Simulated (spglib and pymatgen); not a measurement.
Simulated powder pattern, Cu Kα1, λ = 1.54056 Å (kinematic, ideal powder, no thermal factors, no anomalous dispersion; the 14 strongest lines at most, above 1 %, up to 2θ = 90°):

```tsv
2θ (°)	I/Imax (%)
13.40	38
26.93	8.1
26.98	12
28.05	35
32.20	100
41.72	12
45.49	34
46.86	35
54.90	9.5
57.99	17
67.36	10
75.62	13
77.65	15
86.06	10
```

Which structure gives this pattern?
A. Mn3Ge, Fm-3m (No. 225), a = b = c = 5.7649 Å, α = β = γ = 90.00°
B. TlBr, Pm-3m (No. 221), a = b = c = 3.9999 Å, α = β = γ = 90.00°
C. MnCl2, R-3m, hexagonal axes (No. 166), a = b = 3.6897 Å, c = 18.2221 Å, α = β = 90.00°, γ = 120.00°
D. MnBr2, R-3m, hexagonal axes (No. 166), a = b = 3.8745 Å, c = 19.8096 Å, α = β = 90.00°, γ = 120.00°

D, MnBr2, R-3m, hexagonal axes (No. 166), a = b = 3.8745 Å, c = 19.8096 Å, α = β = 90.00°, γ = 120.00°

Other candidates: MnCl2, DFT-relaxed, Materials Project mp-28233; Mn3Ge, DFT-relaxed, Materials Project mp-865027; TlBr, DFT-relaxed, Materials Project mp-22875.

The structure is the DFT-relaxed one (GGA, GGA+U or r2SCAN) of Materials Project entry mp-569843. Worked out with spglib and pymatgen to 0.01 Å.
